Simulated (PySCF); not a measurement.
H₅NbO₅, SMILES [OH][Nb]([OH])([OH])([OH])[OH], multiplicity 1. Atoms are numbered in the order given.

```xyz
11

Nb     0.0463    -0.0279     0.0000
O     -0.3700     1.8570     0.0000
H     -1.2539     2.2450     0.0000
O      0.1086    -1.9182     0.0000
H     -0.1591    -2.8407     0.0000
O      1.0489     0.1523     1.6172
H      1.1554     1.0198     2.0306
O     -1.9011    -0.1510     0.0000
H     -2.2782    -1.0401     0.0000
O      1.0489     0.1523    -1.6172
H      1.1554     1.0198    -2.0306
```
Charge 0, spin multiplicity 1.

Geometry optimised at B3LYP-D3(BJ)/def2-SVP. The multiplicity is an assumed one; other spin states were not compared. The def2 effective core potentials stand for the cores of Nb; spin–orbit coupling is left out. One conformer was computed; it need not be the lowest.

Calculation: TDA-LC-ωPBE/def2-SVPD (PySCF).

Vertical excitations. Gas-phase values at a fixed geometry. State labels are in the subgroup Cs.

Computed excitation energies, oscillator strengths and character:
```json
[
 {"state": "S1", "symmetry": "A\"", "energy (eV)": "5.63", "λ (nm)": "220", "f": "0.001", "main pairs": "HOMO→LUMO 96 %"},
 {"state": "S2", "symmetry": "A'", "energy (eV)": "6.02", "λ (nm)": "206", "f": "0.007", "main pairs": "HOMO→LUMO+1 64 %, HOMO−3→LUMO 24 %"},
 {"state": "S3", "symmetry": "A'", "energy (eV)": "6.15", "λ (nm)": "202", "f": "0.006", "main pairs": "HOMO−1→LUMO 66 %, HOMO−2→LUMO+1 14 %"},
 {"state": "S4", "symmetry": "A\"", "energy (eV)": "6.16", "λ (nm)": "201", "f": "0.001", "main pairs": "HOMO−2→LUMO 68 %, HOMO−1→LUMO+1 24 %"},
 {"state": "S5", "symmetry": "A\"", "energy (eV)": "6.23", "λ (nm)": "199", "f": "0.000", "main pairs": "HOMO−1→LUMO+1 62 %, HOMO−3→LUMO+1 17 %, HOMO−2→LUMO 14 %"},
 {"state": "S6", "symmetry": "A\"", "energy (eV)": "6.36", "λ (nm)": "195", "f": "0.001", "main pairs": "HOMO−3→LUMO+1 52 %, HOMO−4→LUMO 32 %, HOMO−2→LUMO 10 %"},
 {"state": "S7", "symmetry": "A'", "energy (eV)": "6.41", "λ (nm)": "193", "f": "0.004", "main pairs": "HOMO−2→LUMO+1 73 %, HOMO−1→LUMO 12 %"},
 {"state": "S8", "symmetry": "A\"", "energy (eV)": "6.44", "λ (nm)": "192", "f": "0.003", "main pairs": "HOMO−4→LUMO 61 %, HOMO−3→LUMO+1 22 %"},
 {"state": "S9", "symmetry": "A'", "energy (eV)": "6.68", "λ (nm)": "186", "f": "0.041", "main pairs": "HOMO−3→LUMO 55 %, HOMO→LUMO+1 16 %, HOMO−6→LUMO+1 11 %"},
 {"state": "S10", "symmetry": "A'", "energy (eV)": "6.77", "λ (nm)": "183", "f": "0.001", "main pairs": "HOMO−5→LUMO 43 %, HOMO−4→LUMO+1 38 %"},
 {"state": "T1", "symmetry": "A'", "energy (eV)": "5.48", "λ (nm)": "226", "f": "0", "main pairs": "HOMO→LUMO+1 82 %"},
 {"state": "T2", "symmetry": "A\"", "energy (eV)": "5.50", "λ (nm)": "226", "f": "0", "main pairs": "HOMO→LUMO 93 %"},
 {"state": "T3", "symmetry": "A'", "energy (eV)": "5.65", "λ (nm)": "219", "f": "0", "main pairs": "HOMO−1→LUMO 83 %"},
 {"state": "T4", "symmetry": "A'", "energy (eV)": "5.94", "λ (nm)": "209", "f": "0", "main pairs": "HOMO−3→LUMO 82 %"}
]
```
Triplets are in the Tamm–Dancoff approximation.
